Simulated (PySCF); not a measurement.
Gas-phase reaction: InHCl2 + H2O = InH2Cl + HOCl

Method: PySCF energies (xtb for GFN2) plus ideal-gas RRHO corrections (1 bar). † marks an energy on the PBE0/def2-TZVP geometry and frequencies; other levels use their own. All species are closed-shell singlets. B3LYP is the form with VWN-RPA correlation. In: scalar-relativistic def2 core potential, no spin-orbit coupling. InHCl2, InH2Cl: computed as isolated molecules; such fragments, hydroxides, amides, oligomers or adducts are transient or little studied in the gas.

```csv
level,"ΔH°(298 K), kJ"
B3LYP/def2-TZVP†,335
BLYP/def2-TZVP†,[?]
GFN2-xTB,297
M06-2X/def2-TZVP†,358
PBE0/def2-SVP†,[?]
PBE0/def2-TZVP,[?]
ωB97M-V/def2-TZVP†,342
ωB97X-V/def2-TZVP†,[?]
```

Q: Fill in the missing entries.

A: 
- BLYP/def2-TZVP†, ΔH°(298 K), kJ: 321
- PBE0/def2-SVP†, ΔH°(298 K), kJ: 347
- PBE0/def2-TZVP, ΔH°(298 K), kJ: 343
- ωB97X-V/def2-TZVP†, ΔH°(298 K), kJ: 341
